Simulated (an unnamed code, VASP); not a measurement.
## Zr2NF2 in two plane-wave programs

Aim: how closely do two programs agree when they are given the same cell, functional and k mesh? The structure shown is the start of the unnamed-code relaxation below; VASP solves that cell, so the two are compared at the walk's first step.

Main program and level: unnamed code; plane waves, with VASP 6.6.1 beside it; PBEsol.

## (1) Starting point

The cell holds 5 atoms: 1 N, 2 Zr and 2 F. Cell: a = 3.300 Å, b = 3.300 Å, c = 33.200 Å, α = 90.0°, β = 90.0°, γ = 120.0°. Vacuum lies along c. The height across the vacuum is the one that the program set for its solve, not the one typed.

## (2) the unnamed code: relaxation, PBEsol

The unnamed code runs on its default PAW (the set named soft_2) files.

The two programs are compared at the cell with which this relaxation starts, whose forces are those of its first step.

Contents of input.yaml:

```yaml
crystal:
  lattice:
    - [3.3, 0.0, 0.0]
    - [-1.65, 2.85788, 0.0]
    - [0.0, 0.0, 20.0]
  atoms:
    - { symbol: "N", position: [0.0, 0.0, 0.5] }
    - { symbol: Zr, position: [0.333333, 0.666667, 0.56] }
    - { symbol: Zr, position: [0.666667, 0.333333, 0.44] }
    - { symbol: F, position: [0.666667, 0.333333, 0.6175] }
    - { symbol: F, position: [0.333333, 0.666667, 0.3825] }
  periodic: [true, true, false]
kpoints:
  mp_grid: { grid: [9, 9, 1] }
hamiltonian:
  xc: pbesol
scf:
  occupations: { method: gaussian, width: 0.1 }
output:
  forces: true
  stress: true
  eigenvalues: true
relax:
  adjacent_minimum: "off"
  f_tol: 0.05
  max_steps: 80
  cell: { stress_2d_tol: 0.02 }
```

Run with:

```sh
$ dft run input.yaml --threads 8 --pin off --max-ram 14336MiB --backend cpu --events-out ev --progress --plain --runs-dir out
```

Numbers of over 12 decimals in the logs are rounded to 6 here.

Log:

```text
Warning: crystal.periodic: the lattice vector that does not repeat stood 0.000° off the slab's normal, 20.000 Å along it as the deck builds it. The run solves the slab on a vector along the normal, 33.200 Å long, with every atom where it was (on the deck's vector they left 15.30 Å outside them, and the widest stretch free of ions among them is 1.20 Å). A fractional position that the run reports is one of the run's ce [...]
[...]
SCF iter   1: F=—  HF=-10243.860714 eV  |F-HF|=—  |Δ(HF+E_count)|=         —  Δρ=9.77e-5  dr2=4.24e-6  ethr=8.73e-8  ⟨swp⟩=7.5  Hψ=3961  notcnv=0
preconditioner: auto → LDOS  [insulator: Δε(μ)=0.203 eV  Ē_g=9.280 eV  σ=0.100 eV  W_gap=0.51  n_scr=20 (ndim 8)  ℏωp=10.2 eV  f_vac=0.776  D(μ)=2.01/eV (n_scr^D=10)  ε∞_Penn≈2.2  β→1.0]
SCF iter   2: F=—  HF=-10243.860546 eV  |F-HF|=—  |Δ(HF+E_count)|=   1.68e-4  Δρ=4.62e-5  dr2=3.32e-6  ethr=9.85e-9  ⟨swp⟩=3.3  Hψ=715  notcnv=0
SCF iter   3: F=—  HF=-10243.860545 eV  |F-HF|=—  |Δ(HF+E_count)|=   7.55e-7  Δρ=8.18e-6  dr2=1.17e-7  ethr=7.71e-9  ⟨swp⟩=2.5  Hψ=545  notcnv=0
SCF iter   4: F=—  HF=-10243.860545 eV  |F-HF|=—  |Δ(HF+E_count)|=   8.30e-8  Δρ=1.12e-6  dr2=2.89e-9  ethr=2.72e-10  ⟨swp⟩=3.9  Hψ=780  notcnv=0
SCF iter   5: F=—  HF=-10243.860545 eV  |F-HF|=—  |Δ(HF+E_count)|=   4.03e-8  Δρ=2.74e-7  dr2=2.61e-10  ethr=6.71e-12  ⟨swp⟩=3.5  Hψ=725  notcnv=0
SCF iter   6: F=—  HF=-10243.860545 eV  |F-HF|=—  |Δ(HF+E_count)|=   4.97e-9  Δρ=5.80e-8  dr2=9.67e-12  ethr=1.00e-12  ⟨swp⟩=3.4  Hψ=655  notcnv=0
SCF iter   7: F=-10243.860545 eV  HF=-10243.860545 eV  |F-HF|=8.73e-11  |Δ(HF+E_count)|=  1.93e-10  Δρ=1.17e-8  dr2=4.61e-13  ethr=1.00e-12  ⟨swp⟩=14.1  Hψ=2399  notcnv=0
SCF 9 converged in 7 iterations: F = -10243.860545 eV  dr2 = 4.61e-13
relax step   9: F+E_penalty+E_count = -10243.86054544 eV  Δ(F+E_penalty+E_count) = +4.564e-3 eV  max|allowed force component| = 4.898e-3 eV/Å  Δτ_max = 0.0000 Å  P = -0.092 N/m  Ω = 305.514 Å³  fix = [c, alpha, beta]  reactions: c -0.000 N/m  stress off target by 9.21e-2 N/m on what of the cell is left free  SCF on the basis re-selected at this cell (its energy is not comparable with the rows above)  (7 SCF iters)
[...]
relax step  10: F+E_penalty+E_count = -10243.86074950 eV  Δ(F+E_penalty+E_count) = -2.041e-4 eV  max|allowed force component| = 4.524e-3 eV/Å  Δτ_max = 0.0011 Å  P = -0.007 N/m  Ω = 305.264 Å³  energy of the carried Pulay correction = +1.773e-4 eV  fix = [c, alpha, beta]  reactions: c -0.000 N/m  (4 SCF iters, dr2 threshold 9.81e-9 eV, accepted)
[...]
relax step  11: F+E_penalty+E_count = -10243.86054538 eV  Δ(F+E_penalty+E_count) = +2.041e-4 eV  max|allowed force component| = 4.478e-3 eV/Å  Δτ_max = 0.0000 Å  P = -0.009 N/m  Ω = 305.264 Å³  fix = [c, alpha, beta]  reactions: c -0.000 N/m  stress off target by 9.20e-3 N/m on what of the cell is left free  SCF on the basis re-selected at this cell (its energy is not comparable with the rows above)  (5 SCF iters)
basis re-selected at this cell: Δ(F+E_penalty+E_count) = +2.041e-4 eV, ΔP = -0.003 N/m vs the last step (what re-selecting the basis moved, of the pressure what is left beyond the Pulay correction that the steps carried, after the strain that the cell walked since its last selection, with what the two solves' SCF thresholds leave and, on support functions, any second-order correction that the steps lacked; it is no m [...]
SCF converged after 5 iterations
Free energy (F): -10243.860545 eV
Harris-Foulkes:  -10243.860545 eV  (|F-HF|=1.36e-10)
Internal energy: -10243.850417 eV  (E = F + TS)
E sigma→0 (E₀):  -10243.855481 eV
Entropy (-TS):   -0.010128 eV (-2.026 meV/atom)
Fermi energy:    -3.463594 eV
--- Per-component energies (eV) ---
  E_band       = -950.413102
  E_kinetic    = 1218.455937
  E_local      = -117553.026754  (includes V_loc(G=0)·N_el)
  E_nonlocal   = 354.668784
  E_hartree    = 58003.606840
  E_xc         = -541.738028
  E_vxc        = -664.940965  (∫ρ·V_xc dr)
  E_paw        = -6309.332547  (= ΣΔE_a)
  E_vpaw       = -312.788080  (= ΣTr[D̂ρ^β])
  E_aug_tail   = 0.004175  (compensation charges beyond the density's cutoff)
  E_ewald      = 54583.066751
  E_core_change = 0.444425  (= ΣΔE_core)
  E_smearing   = -0.010128  (= −TS)
  E_closure    = 0.000000  (closes the sum)
  Σ components = -10243.860545   (vs F -10243.860545, Δ=0.00e0)
--- Forces (eV/Å), atoms counted from 1 ---
  atom   1  N      0.00000000     0.00000000     0.00000000
  atom   2  Zr     0.00000000     0.00000000    -0.00447803
  atom   3  Zr     0.00000000    -0.00000000     0.00447803
  atom   4  F      0.00000000    -0.00000000     0.00223467
  atom   5  F      0.00000000     0.00000000    -0.00223467
  max |Σ_I F_I| component: 4.63e-18 eV/Å
--- 2D stress c σ (N/m, compression-positive) ---
       -0.009196      -0.000000      -0.000000
       -0.000000      -0.009196      -0.000000
       -0.000000      -0.000000      -0.000000
  P = ½ c Tr σ = -0.0092 N/m
--- Band table (eV; the first three rows and the last of 12) ---
  k-point 0: bands = ["-53.3181", "-53.1343", "-32.3360", "-31.5120", "-31.0918", "-31.0918", "-30.9560", "-30.9560", "-29.0834", "-28.8387", "-19.2608", "-12.1085", "-11.3256", "-11.3256", "-11.1807", "-10.9948", "-10.9948", "-9.3440", "-8.9538", "-8.9538", "-4.0990", "-4.0990", "-3.2496", "-2.3221", "-2.2261", "-1.1807", "-1.1807"]
  k-point 1: bands = ["-53.3021", "-53.1280", "-32.2722", "-31.6069", "-31.1562", "-31.1318", "-31.0770", "-30.9602", "-29.0063", "-28.8454", "-19.2360", "-11.9263", "-11.5114", "-11.2769", "-11.1622", "-10.9986", "-10.9691", "-9.2756", "-9.1508", "-8.9924", "-4.5383", "-3.8421", "-3.2706", "-1.9636", "-1.8277", "-1.7513", "-1.2372"]
  k-point 2: bands = ["-53.2600", "-53.1136", "-32.1063", "-31.8655", "-31.5190", "-31.2205", "-31.0713", "-30.9822", "-28.8954", "-28.8745", "-19.1787", "-11.6611", "-11.4404", "-11.3802", "-11.1948", "-11.1172", "-11.0181", "-9.3615", "-9.1717", "-9.0230", "-5.3018", "-3.1828", "-3.1321", "-1.9250", "-1.6048", "-1.0053", "-0.9630"]
  k-point 11: bands = ["-53.1182", "-53.1182", "-32.0707", "-32.0707", "-31.9441", "-31.3909", "-31.2530", "-31.2530", "-28.8515", "-28.8515", "-19.0648", "-11.6334", "-11.5957", "-11.3139", "-11.3139", "-11.0011", "-11.0011", "-9.3796", "-9.3796", "-8.9784", "-3.7006", "-3.5357", "-3.5357", "-1.2560", "-0.6292", "-0.6292", "0.8270"]
--- Relaxed structure (9 steps of the walk, 8 accepted, 2 SCFs on fresh bases) ---
  F+E_penalty+E_count = -10243.86054538 eV   max|allowed force component| = 4.478e-3 eV/Å   (the final SCF, on the basis selected at the relaxed cell)
  cell:  # Å, volume = 305.2639 Å³
    - [3.258392, 0, 0]
    - [-1.629196, 2.821850, 0]
    - [0, 0, 33.2]
  atoms:
    - { symbol: N, position: [0, 0, 0.301205] }
    - { symbol: Zr, position: [0.333333, 0.666667, 0.336005] }
    - { symbol: Zr, position: [0.666667, 0.333333, 0.266405] }
    - { symbol: F, position: [0.666667, 0.333333, 0.375491] }
    - { symbol: F, position: [0.333333, 0.666667, 0.226918] }
```

Wall time 17 s (8 threads of Arm Neoverse V2, shared host); peak memory 0.85 GiB.

## (3) VASP: single point, PBEsol, start cell

The same cell, functional, mesh and smearing now go to VASP, with its own data sets.

Lines of VASP's logs that name or quote its potential files are left out.

Contents of INCAR:

```
SYSTEM = Zr2NF2
PREC = Accurate
ENCUT = 520
EDIFF = 1E-06
NELM = 120
ISMEAR = 0
SIGMA = 0.1
LREAL = .FALSE.
ALGO = Normal
GGA = PS
NBANDS = 27
LASPH = .TRUE.
LORBIT = 11
LWAVE = .FALSE.
LCHARG = .FALSE.
ISIF = 2
LDIPOL = .TRUE.
IDIPOL = 3
DIPOL = 0.5 0.5 0.301
LVHAR = .TRUE.
GGA_COMPAT = .FALSE.
NELMDL = -8
KPAR = 2
```

Contents of POSCAR:

```
Zr2NF2
1.0
    3.2999980000      0.0000000000      0.0000000000
   -1.6499990000      2.8578820000      0.0000000000
    0.0000000000      0.0000000000     33.2000000000
N Zr F
1 2 2
Direct
    0.0000000000      0.0000000000      0.3012048193
    0.3333333917      0.6666667833      0.3373493976
    0.6666666083      0.3333332167      0.2650602410
    0.6666666083      0.3333332167      0.3719879518
    0.3333333917      0.6666667833      0.2304216867
```

Contents of KPOINTS:

```
Automatic mesh
0
Gamma
9 9 1
0 0 0
```

The projector-augmented-wave data sets are N, Zr_sv and F (PBE family, release 64).

Run with:

```sh
$ mpirun -np 2 vasp_std
```

Log:

```text
[banner, memory and clock lines left out]
running    2 mpi-ranks, on    1 nodes
 distrk:  each k-point on    1 cores,    2 groups
 distr:  one band on    1 cores,    1 groups

 POSCAR found type information on POSCAR N ZrF
 POSCAR found :  3 types and       5 ions
|                                                                             |
|               ----> ADVICE to this user running VASP <----                  |
|                                                                             |
|     You enforced a specific xc type in the INCAR file but a different       |
|     [... a line on the potential file left out ...]
|     I HOPE YOU KNOW WHAT YOU ARE DOING!                                     |
|                                                                             |

 LDA part: xc-table for (Slater+PW92), standard interpolation
 POSCAR, INCAR and KPOINTS ok, starting setup
 FFT: planning ... GRIDC
 FFT: planning ... GRID_SOFT
 FFT: planning ... GRID
 WAVECAR not read
 entering main loop
       N       E                     dE             d eps       ncg     rms          rms(c)
DAV:   1     0.468722081971E+03    0.46872E+03   -0.20538E+04   808   0.128E+03
DAV:   2     0.633391445727E+01   -0.46239E+03   -0.45553E+03   851   0.359E+02
DAV:   3    -0.463222837762E+02   -0.52656E+02   -0.52327E+02   920   0.120E+02
DAV:   4    -0.491248480551E+02   -0.28026E+01   -0.27686E+01  1034   0.264E+01
DAV:   5    -0.492639945468E+02   -0.13915E+00   -0.13911E+00   976   0.378E+00
DAV:   6    -0.492653485649E+02   -0.13540E-02   -0.13537E-02  1000   0.502E-01
DAV:   7    -0.492653750795E+02   -0.26515E-04   -0.26512E-04   920   0.642E-02
DAV:   8    -0.492653757609E+02   -0.68135E-06   -0.68133E-06   896   0.957E-03    0.298E+01
DAV:   9    -0.435200687597E+02    0.57453E+01   -0.35466E+01   807   0.350E+01    0.132E+01
DAV:  10    -0.433169237337E+02    0.20315E+00   -0.24568E+00   855   0.899E+00    0.579E+00
DAV:  11    -0.432309454889E+02    0.85978E-01   -0.34642E-01   984   0.356E+00    0.690E-01
DAV:  12    -0.432221702756E+02    0.87752E-02   -0.35077E-02   896   0.114E+00    0.423E-01
DAV:  13    -0.432124196846E+02    0.97506E-02   -0.20461E-02   909   0.923E-01    0.188E-01
DAV:  14    -0.432113792422E+02    0.10404E-02   -0.45762E-03   864   0.377E-01    0.100E-01
[...]
DAV:  20    -0.432126530551E+02   -0.17675E-03   -0.44297E-05   749   0.192E-02    0.449E-03
DAV:  21    -0.432127820919E+02   -0.12904E-03   -0.67402E-06   730   0.920E-03    0.337E-03
DAV:  22    -0.432128898913E+02   -0.10780E-03   -0.12249E-05   716   0.985E-03    0.166E-03
DAV:  23    -0.432129164099E+02   -0.26519E-04   -0.25551E-06   720   0.450E-03    0.416E-04
DAV:  24    -0.432129225575E+02   -0.61476E-05   -0.27852E-07   632   0.151E-03    0.341E-04
DAV:  25    -0.432129255004E+02   -0.29429E-05   -0.14002E-07   605   0.896E-04    0.164E-04
DAV:  26    -0.432129266780E+02   -0.11776E-05   -0.80520E-08   616   0.585E-04    0.930E-05
DAV:  27    -0.432129270748E+02   -0.39682E-06   -0.25430E-08   558   0.337E-04
   1 F= -.43212927E+02 E0= -.43205161E+02  d E =-.155327E-01
```

Hardware: 2 MPI ranks of Intel Xeon Platinum 8488C (Sapphire Rapids), shared host.

OUTCAR, selected parts (step 3):

```text
ion  position               nearest neighbor table
   1  0.000  0.000  0.301-   3 2.25   2 2.25   3 2.25   2 2.25   3 2.25   2 2.25
   2  0.333  0.667  0.337-   4 2.23   4 2.23   4 2.23   1 2.25   1 2.25   1 2.25   3 3.06   3 3.06
                             3 3.06
   3  0.667  0.333  0.265-   5 2.23   5 2.23   5 2.23   1 2.25   1 2.25   1 2.25   2 3.06   2 3.06
                             2 3.06
   4  0.667  0.333  0.372-   2 2.23   2 2.23   2 2.23
   5  0.333  0.667  0.230-   3 2.23   3 2.23   3 2.23

  LATTYP: Found a hexagonal cell.
 ALAT       =     3.2999980000
 C/A-ratio  =    10.0606121579

 Subroutine GETGRP returns: Found 12 space group operations
 (whereof  6 operations were pure point group operations)

The static configuration has the point symmetry C_3v.
 The point group associated with its full space group is D_3d.

 Found     12 irreducible k-points:

   k-points           NKPTS =     12   k-points in BZ     NKDIM =     12   number of bands    NBANDS=     27

   dimension x,y,z NGX =    28 NGY =   28 NGZ =  250
   dimension x,y,z NGXF=    56 NGYF=   56 NGZF=  500

   ENCUT  =  520.0 eV  38.22 Ry    6.18 a.u.   6.14  6.14 61.73*2*pi/ulx,y,z

   NELECT =      43.0000    total number of electrons

 k-points in reciprocal lattice and weights: Automatic mesh
   0.00000000  0.00000000  0.00000000       0.012
   0.11111111 -0.00000000  0.00000000       0.074
   0.22222222  0.00000000  0.00000000       0.074
   0.33333333  0.00000000  0.00000000       0.074
   0.44444444  0.00000000  0.00000000       0.074
   0.11111111  0.11111111  0.00000000       0.074
   0.22222222  0.11111111  0.00000000       0.148
   0.33333333  0.11111111  0.00000000       0.148
   0.44444444  0.11111111  0.00000000       0.074
   0.22222222  0.22222222  0.00000000       0.074
   0.33333333  0.22222222  0.00000000       0.148
   0.33333333  0.33333333  0.00000000       0.025

 dipolmoment           0.000000      0.000000     -0.000000 electrons x Angstroem

 average (electrostatic) potential at core
       1 -70.0988       2 -84.3724       3 -84.3724       4 -82.8538       5 -82.8538

 E-fermi :   0.1833

 k-point     1 :       0.0000    0.0000    0.0000
  band No.  band energies     occupation
    ...
     19      -5.0439      2.00000
     20      -5.0439      2.00000
     21      -0.4730      2.00000
     22      -0.4730      2.00000
     23       0.1578      1.28231
     24       0.8699      0.00000
     25       0.9229      0.00000
     26       2.0510      0.00000
     27       2.1111      0.00000

 k-point     2 :       0.1111   -0.0000    0.0000
  band No.  band energies     occupation
    ...
     19      -5.2898      2.00000
     20      -5.0974      2.00000
     21      -0.8137      2.00000
     22      -0.2125      2.00000
     23       0.1872      0.95604
     24       0.9970      0.00000
     25       1.1967      0.00000
     26       1.9021      0.00000
     27       2.1802      0.00000

 k-point     3 :       0.2222    0.0000    0.0000
  band No.  band energies     occupation
    ...
     17      -8.3185      2.00000
     18      -5.6648      2.00000
     19      -5.4094      2.00000
     20      -5.1695      2.00000
     21      -1.5057      2.00000
     22       0.3586      0.01317
     23       0.4846      0.00002
     24       1.2970      0.00000
     25       1.7154      0.00000
     26       2.0497      0.00000
    ...

  Total       -0.6911462     -0.6911462      0.8670206      0.0000000      0.0000000     -0.0000000
  in kB       -3.5365879     -3.5365877      4.4365354      0.0000000      0.0000000     -0.0000000
  external PRESSURE =      -0.8788801 kB  Pullay stress =       0.0000000 kB

  energy-cutoff  :      520.00
  volume of cell :      313.11
      direct lattice vectors                 reciprocal lattice vectors
     3.299998000  0.000000000  0.000000000     0.303030487  0.174954739  0.000000000
    -1.649999000  2.857882000  0.000000000     0.000000000  0.349909478  0.000000000
     0.000000000  0.000000000 33.200000000     0.000000000  0.000000000  0.030120482

 POSITION                                       TOTAL-FORCE (eV/Angst)
 -----------------------------------------------------------------------------------
      0.00000      0.00000     10.00000        -0.000000     -0.000000     -0.000000
      0.00000      1.90525     11.20000        -0.000000      0.000000     -2.427098
      1.65000      0.95263      8.80000         0.000000     -0.000000      2.427098
      1.65000      0.95263     12.35000         0.000000     -0.000000      1.450419
      0.00000      1.90525      7.65000        -0.000000      0.000000     -1.450419
 -----------------------------------------------------------------------------------
    total drift:                                0.000000     -0.000000     -0.000101

  FREE ENERGIE OF THE ION-ELECTRON SYSTEM (eV)
  ---------------------------------------------------
  free  energy   TOTEN  =       -43.2129270748 eV

  energy  without entropy=      -43.1973943491  energy(sigma->0) =      -43.20516071

 vacuum level on the upper side and lower side of the slab         2.486         2.486

 total charge
# of ion       s       p       d       tot
------------------------------------------
    1        1.234   2.460   0.000   3.694
    2        2.141   5.996   1.776   9.914
    3        2.141   5.996   1.776   9.914
    4        1.733   4.371   0.000   6.104
    5        1.733   4.371   0.000   6.104
--------------------------------------------------
tot          8.984  23.194   3.552  35.730

[... 3 further parts left out ...]
```

The run ends at a pressure of -0.09 GPa, with forces up to 2.4 eV/Å.

## (4) Differences

Known differences besides the potentials themselves: the unnamed code cuts the interaction across the vacuum, VASP repeats the sheet with a dipole correction (LDIPOL); the unnamed code makes its cores anew for this functional, VASP keeps those of its PBE data sets; the unnamed code takes its cutoff from its data sets, VASP runs at 520 eV. Total energies have different zeros and are not compared.

Forces (eV/Å; atoms numbered as in POSCAR):

| atom | unnamed code x, y, z | VASP x, y, z |
| --- | --- | --- |
| N1 | 0.000, 0.000, 0.000 | 0.000, 0.000, 0.000 |
| Zr2 | 0.000, 0.000, -2.431 | 0.000, 0.000, -2.427 |
| Zr3 | 0.000, 0.000, 2.431 | 0.000, 0.000, 2.427 |
| F4 | 0.000, 0.000, 1.421 | 0.000, 0.000, 1.450 |
| F5 | 0.000, 0.000, -1.421 | 0.000, 0.000, -1.450 |

The forces differ by 11 meV/Å r.m.s., which is 1.0 % of the r.m.s. force of 1.032 eV/Å (both taken over all components). Where the cell holds vacuum, a pressure given here is an average over it and none of the material.

## (5) Summary of results

```json
{"r.m.s. force difference (single point, PBEsol, start cell)": "1.0 % of the r.m.s. force"}
```

In words: The r.m.s. force difference is 1.0 % of the r.m.s. force (single point, PBEsol, start cell), within the 3 % picked in this series as the mark of a large difference. Such differences can come from data sets, numerical settings and the points named under the comparisons, not from the functional's error against experiment.

[Lines on the potential files, build, host, timing and source positions are cut from VASP's logs without a mark.]

[Logs are printed without paths, hosts, clocks, repeated set-up lines and the standing remarks that a program may print on its own settings, such as how far it seeks lower states.]

[Hosts, paths, dates, database ids (printed as entryN), source tags and the programs' standing remarks are cut or masked in the printed files.]

[VASP runs that did not converge can be left out without a line of their own.]
